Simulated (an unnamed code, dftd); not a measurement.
Reaction: CCl2F2 (dichloro(difluoro)methane, SMILES ClC(F)(Cl)F) → CClF2 (SMILES F[C](F)Cl, doublet) + Cl (doublet) (the C-Cl bond breaks)
Each species at its own B3LYP-D3(BJ)/def2-TZVP minimum (unnamed code).

Quantity: bond dissociation energy (electronic), in kcal/mol. UHF or UKS for unpaired electrons; spin-orbit terms are left out. Correlated methods leave the cores frozen. Rows without X2C or -DK are non-relativistic. CBS(X,Y): correlation extrapolated as X^-3, Hartree-Fock from the larger set (Q,5: extrapolated as (X+1)exp(-9√X)). A bracket is a step between two methods taken in the basis named. The functionals are non-relativistic, so their misses hold any scalar relativity. '+ core + X2C': CCSD(T) terms for core correlation (cc-pwCVTZ, 1s frozen past Ne) and scalar relativity (cc-pVTZ-DK).

| level | program | bond dissociation energy (kcal/mol) | difference against the last row |
|---|---|---|---|
| HF/cc-pV(Q+d)Z | unnamed code | 46.5 | -36.8 |
| B3LYP/def2-TZVPD | unnamed code | 74.2 | -9.1 |
| r2SCANh-D4/def2-TZVPD | unnamed code + dftd4 | 78.2 | -5.1 |
| CAM-B3LYP-D4/def2-TZVPD | unnamed code + dftd4 | 77.3 | -6.0 |
| MP2/cc-pV(D+d)Z | unnamed code | 79.2 | -4.1 |
| CCSD/CBS(cc-pV(T+d)Z,cc-pV(Q+d)Z) | unnamed code | 79.3 | -4.0 |
| CCSD(T)/cc-pV(T+d)Z | unnamed code | 79.2 | -4.1 |
| CCSDT(Q)/cc-pV(D+d)Z | unnamed code | 74.3 | -9.0 |
| CCSD(T)/CBS(cc-pV(Q+d)Z,cc-pV(5+d)Z) + [CCSDT(Q) - CCSD(T)]/cc-pV(D+d)Z + core + X2C | unnamed code | 83.3 | 0.0 |
